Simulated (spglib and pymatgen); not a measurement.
# Fe$_{7}$W$_{6}$ in R-3m

```cif
data_Fe21W18
_chemical_formula_sum 'Fe21 W18'
_space_group_name_H-M_alt 'R-3m :H'
_space_group_IT_number 166
_space_group_name_Hall '-R 3 2"'
_cell_length_a 4.77162
_cell_length_b 4.77162
_cell_length_c 25.92736
_cell_angle_alpha 90.000
_cell_angle_beta 90.000
_cell_angle_gamma 120.000
loop_
_atom_site_label
_atom_site_type_symbol
_atom_site_symmetry_multiplicity
_atom_site_Wyckoff_symbol
_atom_site_fract_x
_atom_site_fract_y
_atom_site_fract_z
_atom_site_occupancy
Fe1 Fe 3 a 0.00000 0.00000 0.00000 1
Fe2 Fe 18 h 0.33438 0.16719 0.07640 1
W1 W 6 c 0.00000 0.00000 0.16610 1
W2 W 6 c 0.00000 0.00000 0.34743 1
W3 W 6 c 0.00000 0.00000 0.45037 1
```

**Question.** Describe the stacking of atomic layers parallel to (110) and the surface mesh of an ideal cut.

**Answer.** Surface mesh 8.265 Å × 9.071 Å, angle 107.7°, area 71.43 Å². The stacking repeats (up to a lateral shift) every 2.386 Å. Layers (atoms within 0.1 Å grouped), per mesh:

| layer | height (Å) | atoms | gap to next (Å) |
|---|---|---|---|
| 1 | 0.00 | Fe4 | 1.19 |
| 2 | 1.20 | Fe3 W6 | 1.19 |

Coordinates from mp-1473 of the Materials Project (computed, not measured). By spglib and pymatgen, symprec 0.01 Å.
